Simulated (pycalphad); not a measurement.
# Freezing of Al-Zn alloys with rising Zn

Source of the numbers: pycalphad with the COST 507 light-alloy database (1999); pressure 1 atm. The database dates from 1999; later assessments differ in places, in temperatures and in the compounds included. Phase fractions are per mole of atoms.

Scheil-Gulliver runs (no diffusion in the solid, steps of 2 K) beside full equilibrium.

| alloy | liquidus (K) | Scheil, half solid (K) | Scheil, 80 % solid (K) | Scheil, invariant end (K) | liquid left at that end | equilibrium solidus (K) |
|---|---|---|---|---|---|---|
| Al-42.94Zn (wt.%) | 854 | 822 | 754 | 654 | 0.09 | 763 |
| Al-52.82Zn (wt.%) | 833 | 792 | 697 | 654 | 0.14 | 735 |
| Al-68.59Zn (wt.%) | 794 | 728 | at the invariant end | 654 | 0.27 | 705 |
| Al-80.63Zn (wt.%) | ___ | ___ | at the invariant end | 654 | ___ | ___ |

Question: Complete the blanks.

Answer: 
- Al-80.63Zn (wt.%), liquidus (K): 754
- Al-80.63Zn (wt.%), Scheil, half solid (K): 673
- Al-80.63Zn (wt.%), liquid left at that end: 0.43
- Al-80.63Zn (wt.%), equilibrium solidus (K): 668
